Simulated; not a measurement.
Potential energy curve for GeH, doublet.

- CASSCF(5,5)/aug-cc-pVDZ

The active space was taken from AVAS on the full valence shells. The lowest solution found at each distance is kept, so the active orbitals can change their character along the curve. Natural occupation numbers of the active orbitals:

| R / Å | occupations |
|---|---|
| 1.18 | 1.99 1.94 1.00 0.06 0.01 |
| 1.28 | 1.99 1.94 1.00 0.06 0.02 |
| 1.35 | 1.99 1.94 1.00 0.06 0.02 |
| 1.44 | 1.98 1.94 1.00 0.05 0.02 |
| 1.52 | 1.98 1.94 1.00 0.05 0.03 |
| 1.55 | 1.98 1.94 1.00 0.05 0.03 |
| 1.60 | 1.98 1.94 1.00 0.05 0.03 |
| 1.65 | 1.98 1.94 1.00 0.05 0.03 |
| 1.67 | 1.97 1.94 1.00 0.05 0.04 |
| 1.76 | 1.97 1.94 1.00 0.05 0.04 |
| 1.88 | 1.97 1.93 1.00 0.06 0.05 |
| 1.97 | 1.96 1.92 1.00 0.07 0.05 |
| 2.12 | 1.96 1.90 1.00 0.09 0.04 |
| 2.43 | 1.96 1.83 1.00 0.17 0.04 |
| 2.65 | 1.96 1.75 1.00 0.25 0.04 |
| 2.87 | 1.96 1.64 1.00 0.35 0.04 |
| 3.20 | 1.97 1.47 1.00 0.53 0.04 |
| 3.60 | 1.97 1.28 1.00 0.72 0.03 |
| 3.92 | 1.97 1.19 1.00 0.81 0.03 |
| 4.37 | 1.97 1.10 1.00 0.90 0.03 |
| 4.86 | 1.97 1.06 1.00 0.94 0.03 |
| 5.65 | 1.97 1.02 1.00 0.98 0.03 |
| 6.42 | 1.97 1.00 1.00 1.00 0.03 |
